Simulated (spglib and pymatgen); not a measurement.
Space group P-42₁c (No. 114); a = b = 7.893 Å, c = 8.869 Å, α = β = γ = 90.00°

```json
[
 {"atom": "Si", "site": "8e", "symmetry": "1", "x": "0.7993", "y": "0.0665", "z": "0.1322"},
 {"atom": "H", "site": "8e", "symmetry": "1", "x": "0.1539", "y": "0.3874", "z": "0.2723"},
 {"atom": "S", "site": "4c", "symmetry": "2..", "x": "0.0000", "y": "0.0000", "z": "0.2826"},
 {"atom": "S", "site": "8e", "symmetry": "1", "x": "0.1430", "y": "0.7141", "z": "0.0009"}
]
```

All S atoms are moved by 0.15 Å along [010], the rest is kept.

Q: Give the symmetry of the changed crystal and its independent sites.

A: Monoclinic, point group 2 (order 2, from 8), Pearson symbol mP28. (No energy is implied.) Sites in one of the equivalent settings:

Space group P2₁ (No. 4); a = b = 7.893 Å, c = 8.869 Å, α = β = γ = 90.00°

```json
[
 {"atom": "Si", "site": "2a", "symmetry": "1", "x": "0.1835", "y": "0.7007", "z": "0.3822"},
 {"atom": "Si", "site": "2a", "symmetry": "1", "x": "0.4507", "y": "0.5665", "z": "0.1178"},
 {"atom": "Si", "site": "2a", "symmetry": "1", "x": "0.3165", "y": "0.2993", "z": "0.3822"},
 {"atom": "Si", "site": "2a", "symmetry": "1", "x": "0.0493", "y": "0.4335", "z": "0.1178"},
 {"atom": "H", "site": "2a", "symmetry": "1", "x": "0.1374", "y": "0.8461", "z": "0.4777"},
 {"atom": "H", "site": "2a", "symmetry": "1", "x": "0.5961", "y": "0.6126", "z": "0.0223"},
 {"atom": "H", "site": "2a", "symmetry": "1", "x": "0.3626", "y": "0.1539", "z": "0.4777"},
 {"atom": "H", "site": "2a", "symmetry": "1", "x": "0.9039", "y": "0.3874", "z": "0.0223"},
 {"atom": "S", "site": "2a", "symmetry": "1", "x": "0.7500", "y": "0.0190", "z": "0.4674"},
 {"atom": "S", "site": "2a", "symmetry": "1", "x": "0.7500", "y": "0.0190", "z": "0.0326"},
 {"atom": "S", "site": "2a", "symmetry": "1", "x": "0.3930", "y": "0.8049", "z": "0.2491"},
 {"atom": "S", "site": "2a", "symmetry": "1", "x": "0.5359", "y": "0.3760", "z": "0.2509"},
 {"atom": "S", "site": "2a", "symmetry": "1", "x": "0.1070", "y": "0.2331", "z": "0.2491"},
 {"atom": "S", "site": "2a", "symmetry": "1", "x": "0.0359", "y": "0.1620", "z": "0.7491"}
]
```

Structure: Materials Project mp-28090, relaxed with DFT. By spglib and pymatgen, symprec 0.01 Å.
